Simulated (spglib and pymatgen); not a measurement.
Simulated powder pattern, Cu Kα1, λ = 1.54056 Å (kinematic, ideal powder, no thermal factors, no anomalous dispersion; the 14 strongest lines at most, above 1 %, up to 2θ = 90°):

| 2θ (°) | I/Imax (%) |
|---|---|
| 32.77 | 40 |
| 36.00 | 81 |
| 43.83 | 100 |
| 44.48 | 25 |
| 47.03 | 18 |
| 51.83 | 11 |
| 54.11 | 12 |
| 56.34 | 12 |
| 62.69 | 13 |
| 70.16 | 16 |
| 73.99 | 9.6 |
| 76.35 | 13 |
| 80.08 | 11 |
| 85.14 | 13 |

Task: Which structure gives this pattern?
(A) ZnS, P6₃mc (No. 186), a = b = 3.8073 Å, c = 31.1424 Å, α = β = 90.00°, γ = 120.00°
(B) BaZn13, Fm-3c (No. 226), a = b = c = 12.2110 Å, α = β = γ = 90.00°
(C) ZnS, P3m1 (No. 156), a = b = 3.8077 Å, c = 43.5985 Å, α = β = 90.00°, γ = 120.00°
(D) ZnS, P3m1 (No. 156), a = b = 3.8095 Å, c = 43.6273 Å, α = β = 90.00°, γ = 120.00°

Result: B, BaZn13, Fm-3c (No. 226), a = b = c = 12.2110 Å, α = β = γ = 90.00°

Other candidates: ZnS, DFT-relaxed, Materials Project mp-557054; ZnS, DFT-relaxed, Materials Project mp-556161; ZnS, DFT-relaxed, Materials Project mp-561258.

The structure is the DFT-relaxed one (GGA, GGA+U or r2SCAN) of Materials Project entry mp-672225. Worked out with spglib and pymatgen to 0.01 Å.
